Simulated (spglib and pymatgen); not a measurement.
Y$_{5}$Ir$_{3}$: hexagonal, a = 8.3500 Å, b = 8.3500 Å, c = 6.2488 Å, α = 90.00°, β = 90.00°, γ = 120.00°.

Question: Give the spacings of the planes (-2 2 3) and (3 -2 -1) and the angle between them.

Answer: d(-2 2 3) = 1.805 Å, d(3 -2 -1) = 2.504 Å, angle between normals 141.2°; both lie in the zone [4 7 -2].

Question: Compute d for (3 2 -1) and (1 0 -1) and their interplanar angle.

Answer: d(3 2 -1) = 1.603 Å, d(1 0 -1) = 4.728 Å, angle between normals 39.3°; both lie in the zone [-1 1 -1].

Question: Give the spacings of the planes (-1 3 3) and (2 1 -2) and the angle between them.

Answer: d(-1 3 3) = 1.657 Å, d(2 1 -2) = 2.057 Å, angle between normals 107.2°; both lie in the zone [-9 4 -7].

Structure: Materials Project mp-1189119, relaxed with DFT. (spglib and pymatgen; tolerance 0.01 Å.)
